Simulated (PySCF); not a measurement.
Gas-phase reaction: BF₃.H₂O + 2 BH + 3 FO = 2 H₂O₂ + 3 BF₂

Computed with PySCF (xtb for GFN2) and rigid-rotor harmonic-oscillator thermochemistry at 1 bar. S°(298 K) at PBE0/def2-TZVP differs from the NASA 1993 table for H₂O₂ (-8 J/mol/K); whether the harmonic model or the table's entry is off was not settled. † marks an energy on the PBE0/def2-TZVP geometry and frequencies; other levels use their own. MP2 and CCSD(T) freeze the core. 6-31G* has spherical d functions here. Open shells (unrestricted): FO (multiplicity 2, electronic degeneracy 4), BF₂ (multiplicity 2); the rest are closed-shell singlets. GFN2 has no spin-polarisation term. Spin-orbit splitting is ignored; it lowers the true energy and changes the entropy of FO. B3LYP is the form with VWN-RPA correlation. No R ln 2 is added for the mirror-image form of H₂O₂. Adducts (BF₃.H₂O) have no counterpoise correction, and HF, PBE, BLYP, B3LYP and PBE0 lack dispersion. BF₃.H₂O: computed as isolated molecules; such fragments, hydroxides, amides, oligomers or adducts are transient or little studied in the gas. MP2 isn't extrapolated to the basis-set limit; its ΔH°(298 K) is -1685.1 kJ in def2-SVP and -1725.3 kJ in def2-TZVPP. CCSD(T) isn't extrapolated to the basis-set limit; its ΔH°(298 K) is -1500.3 kJ in def2-SVP and -1534.4 kJ in def2-TZVPP. The harmonic model lacks anharmonicity and excited electronic states, which grow with temperature; levels with a mode under 35 cm⁻¹ are left out. Internal rotation in BF₃.H₂O, H₂O₂ is treated as a harmonic vibration of one conformer, which makes the entropy rough. Warning, point group unlike the PBE0 one: H₂O₂ (GFN2-xTB).

ΔH° and ΔS° at 298 K: B3LYP/6-31G* -1499 kJ, -118 J/K; B3LYP/def2-TZVP† -1561 kJ, -122 J/K; CCSD(T)/def2-TZVPP† -1534 kJ, -122 J/K; GFN2-xTB -1755 kJ, -112 J/K; MP2/def2-SVP† -1685 kJ, -122 J/K.

Question: With the heat capacities included, give log10 K (1 bar) at 500, 800, 1400, 2000, 2500 K from B3LYP/6-31G*, B3LYP/def2-TZVP†, CCSD(T)/def2-TZVPP†, GFN2-xTB, MP2/def2-SVP†.

Answer: 
| T (K) | B3LYP/6-31G* | B3LYP/def2-TZVP† | CCSD(T)/def2-TZVPP† | GFN2-xTB | MP2/def2-SVP† |
|---|---|---|---|---|---|
| 500 | 150.2 | 156.5 | 153.7 | 177.3 | 169.5 |
| 800 | 91.1 | 95.0 | 93.2 | 108.2 | 103.1 |
| 1400 | 48.7 | 50.8 | 49.8 | 58.6 | 55.4 |
| 2000 | 31.6 | 33.0 | 32.3 | 38.7 | 36.2 |
| 2500 | 23.6 | 24.6 | 24.1 | 29.4 | 27.2 |
